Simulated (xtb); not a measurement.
C4H8Si, SMILES C=C[SiH2]C=C. All values are semi-empirical tight-binding results from xtb (GFN2-xTB unless named), good for trends rather than for accurate numbers. Geometry: GFN2-xTB. One conformer was computed; it need not be the lowest.

Computed properties:
The point group as xtb finds it is C2. The orbital gap comes out as 4.24 eV and the dipole moment comes out as 0.23 D. The zero-point energy comes out as 61.7 kcal/mol and the G − E(el) at 298.15 K (modified RRHO) is 42.4 kcal/mol. The static polarisability (D4 model) is 77.8 bohr³ and the solvation energy, GFN2-xTB/ALPB(water) is -0.2 kcal/mol. The solvation energy, GFN2-xTB/ALPB(thf) comes out as -4.9 kcal/mol.
